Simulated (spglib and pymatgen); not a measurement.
NaHg₃: one structure

```
NaHg3
1.0
    4.64063     0.00000     0.00000
    0.00000     4.64063     0.00000
    0.00000     0.00000     4.64063
Na Hg
1 3
Direct
  0.00000   0.00000   0.00000
  0.00000   0.50000   0.50000
  0.50000   0.00000   0.50000
  0.50000   0.50000   0.00000
```

Q: Compute the reciprocal basis b1, b2, b3 (a_i·b_j = 2π δ_ij).

A: rows in 1/Å:
```
1.3540  0.0000  0.0000
0.0000  1.3540  0.0000
0.0000  0.0000  1.3540
```

Zone volume 2.482 Å⁻³.

Q: How many irreducible k-points remain of a Γ-centred 10×10×10 mesh, with time reversal?

A: 56 of 1000.

Coordinates from mp-1186137 of the Materials Project (computed, not measured). Analysis: spglib and pymatgen, 0.01 Å.
